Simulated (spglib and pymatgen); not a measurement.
## Sm₂Ga₈Co: a form to analyse

Space group P4/mmm (No. 123); a = b = 4.299 Å, c = 11.254 Å, α = β = γ = 90.00°

| atom | site | symmetry | x | y | z |
|---|---|---|---|---|---|
| Sm | 2g | 4mm | 0.0000 | 0.0000 | 0.3038 |
| Ga | 4i | 2mm. | 0.0000 | 0.5000 | 0.1140 |
| Ga | 2e | mmm. | 0.0000 | 0.5000 | 0.5000 |
| Ga | 2h | 4mm | 0.5000 | 0.5000 | 0.2994 |
| Co | 1a | 4/mmm | 0.0000 | 0.0000 | 0.0000 |

**Question.** Compute the powder pattern for Ag Kα radiation (λ = 0.560885 Å).

**Answer.** Simulated powder pattern, Ag Kα, λ = 0.560885 Å (kinematic, ideal powder, no thermal factors, no anomalous dispersion; the 30 strongest lines at most, above 1 %, up to 2θ = 30°):

```csv
2θ (°),d (Å),I/Imax (%),hkl
5.71,5.627,3.5,(002)
7.48,4.299,18,(100)
8.57,3.751,2.3,(003)
10.97,2.935,7.7,(111)
11.39,2.827,11,(103)
12.04,2.675,57,(112)
13.64,2.362,100,(113)
14.31,2.251,25,(005)
14.99,2.150,64,(200)
15.61,2.065,12,(114)
16.77,1.923,4.8,(210)
17.20,1.876,1.7,(006)
18.78,1.719,1.7,(106)
18.87,1.711,5.8,(213)
20.09,1.608,1.7,(007)
20.24,1.596,2.6,(116)
20.79,1.555,35,(205)
21.26,1.520,23,(220)
22.76,1.421,8.5,(117)
22.89,1.413,2.9,(206)
23.98,1.350,1.8,(311)
24.50,1.321,15,(312)
25.16,1.287,3.4,(207)
25.35,1.278,32,(313)
25.38,1.277,16,(118)+(304)
25.73,1.260,18,(225)
26.49,1.224,4.8,(314)
28.58,1.136,1.7,(323)
28.86,1.125,3.3,(0 0 10)
29.42,1.105,2.0,(227)
```

The structure is the DFT-relaxed one (GGA, GGA+U or r2SCAN) of Materials Project entry mp-1101871. Worked out with spglib and pymatgen to 0.01 Å.
